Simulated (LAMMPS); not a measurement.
Size series of Ni (fcc), shape sphere, heated in steps.

Computed with classical MD, pair style eam/alloy, file NiAlH_jea.eam.alloy (LAMMPS).

```
atoms  melting temperature (K)
-----  -----------------------
177                        960
1289                      1320
3055                      1370
```

**Question.** Fit a straight line, y = a + b x^(-1/3), to these rows (x is the first column, y the second) and predict the run at x = 381.

**Answer.** Least squares gives a = 1653.9 and b = -3870. At x = 381 the fit predicts 1120 K. The run itself gave about 1170 K (steps of 52 K), so the fit is 4.3 % low.
